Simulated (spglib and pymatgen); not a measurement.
## PrSbTe structure problem

The cell below is in an arbitrary setting: basis, origin, orientation and order of atoms are not standard.

```
CELL_PARAMETERS angstrom
     -8.40974    -3.34076     5.50605
     -3.38786    -5.08426     8.65297
     -5.39353    -1.27766     7.89920
ATOMIC_POSITIONS crystal
  Pr 0.38208 0.82982 0.12789
  Pr 0.88208 0.32982 0.57739
  Sb 0.38208 0.32982 0.35264
  Sb 0.88208 0.82982 0.35264
  Te 0.88208 0.32982 0.22817
  Te 0.38208 0.82982 0.47711
```

Determine the space group and list the independent atoms.

Tetragonal, point group 4/mmm, Pearson symbol tP6; the primitive cell holds 6 atoms. Sites, in one of the equivalent choices of origin:

Space group P4/nmm, origin choice 1 (No. 129); a = b = 4.3682 Å, c = 9.6499 Å, α = β = γ = 90.00°

| atom | site | symmetry | x | y | z |
|---|---|---|---|---|---|
| Pr | 2c | 4mm | 0.5000 | 0.0000 | 0.2753 |
| Sb | 2a | -4m2 | 0.0000 | 0.0000 | 0.0000 |
| Te | 2c | 4mm | 0.0000 | 0.5000 | 0.3755 |

Coordinates from mp-1018936 of the Materials Project (computed, not measured). Worked out with spglib and pymatgen to 0.01 Å.
